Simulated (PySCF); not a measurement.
C₄H₅ClSi, SMILES C=CC#C[SiH2]Cl.

Geometry: r2SCAN-D4/def2-SVP. A frequency run showed that this geometry is not a minimum. This is a generated structure with no PubChem entry under its InChIKey; it may be hypothetical.

Computed with PySCF with SMD-B3LYP/def2-SVP.

Solvation free energies are E(SMD) − E(gas) at the gas-phase geometry, for 1 M in both phases. In vacuum the dipole moment is 2.23 D.

Computed solvation free energies in water, n-hexane, benzene:
| solvent | ΔG(solv) (kcal/mol) | its non-electrostatic (CDS) part | dipole (D) |
|---|---|---|---|
| water | 1.7 | 5.0 | 2.90 |
| n-hexane | -3.1 | -2.0 | 2.49 |
| benzene | -3.3 | -1.8 | 2.55 |
